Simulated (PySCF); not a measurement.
AlH2, multiplicity 2. Atoms are numbered in the order given.

```xyz
3

Al     0.0000     0.0000     0.1096
H      0.0000     1.3709    -0.7124
H      0.0000    -1.3709    -0.7124
```
Charge 0, spin multiplicity 2.

Coordinates come from a ωB97X-D3(BJ)/def2-TZVPD optimisation. The multiplicity is an assumed one; other spin states were not compared. The isomer is the one that the SMILES or the coordinates give; other isomers of the formula were not compared.

Method: PySCF with PBE/def2-TZVPD.

Isolated molecule, no solvent.

* **total energy**: -243.41988 hartree
* **point group**: C2v
* **α spin, highest occupied and lowest empty level**: -4.64 and -2.86 eV
* **β spin, highest occupied and lowest empty level**: -7.17 and -3.03 eV
* **dipole moment**: 0.40 D
* **quadrupole, principal values (traceless, Buckingham form, about the centre of nuclear charge)**: -3.30, -2.02, 5.32 D·Å
* **mean static polarisability**: 44.5 bohr³ (6.59 Å³)
* **polarisability, principal values**: 42.8, 44.6, 46.1 bohr³
* **⟨S²⟩**: 0.751 (pure state 0.75)
